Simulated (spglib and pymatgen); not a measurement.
```cif
data_Ba32Li16Si48
_chemical_formula_sum 'Ba32 Li16 Si48'
_space_group_name_H-M_alt 'Fddd :1'
_space_group_IT_number 70
_space_group_name_Hall 'F 2 2 -1d'
_cell_length_a 8.74221
_cell_length_b 15.20030
_cell_length_c 19.62761
_cell_angle_alpha 90.000
_cell_angle_beta 90.000
_cell_angle_gamma 90.000
loop_
_atom_site_label
_atom_site_type_symbol
_atom_site_symmetry_multiplicity
_atom_site_Wyckoff_symbol
_atom_site_fract_x
_atom_site_fract_y
_atom_site_fract_z
_atom_site_occupancy
Ba1 Ba 16 g 0.00000 0.00000 0.12427 1
Ba2 Ba 16 g 0.00000 0.00000 0.37452 1
Li1 Li 16 f 0.00000 0.16770 0.00000 1
Si1 Si 32 h 0.26374 0.07853 0.00364 1
Si2 Si 16 f 0.00000 0.34257 0.00000 1
```

Question: Compute the powder pattern for Cu Kα1 radiation (λ = 1.54056 Å).

Answer: Simulated powder pattern, Cu Kα1, λ = 1.54056 Å (kinematic, ideal powder, no thermal factors, no anomalous dispersion; the 30 strongest lines at most, above 1 %, up to 2θ = 90°):

```tsv
2θ (°)	I/Imax (%)	hkl
18.06	24	(004)
23.39	22	(040)
23.46	44	(220)
29.71	50	(044)+(026)
29.77	100	(224)
36.60	19	(008)
41.15	26	(260)
41.27	13	(400)
43.89	8.7	(048)
43.93	17	(228)
45.27	10	(264)
45.39	5.1	(404)
47.83	3.4	(080)
47.98	6.7	(440)
51.54	10	(084)
51.68	21	(444)+(426)
56.23	21	(268)
56.33	10	(408)+(462)
61.69	6.0	(0 4 12)
61.72	12	(2 2 12)
61.82	6.2	(448)
67.98	8.8	(2 10 4)
68.06	8.9	(484)
68.21	8.8	(624)
75.16	4.3	(660)
76.87	3.4	(2 10 8)
76.95	6.3	(4 4 12)
76.95	3.4	(488)+(4 10 2)
77.09	3.4	(628)
86.62	6.1	(668)
```

Coordinates from mp-15521 of the Materials Project (computed, not measured). Analysis: spglib and pymatgen, 0.01 Å.
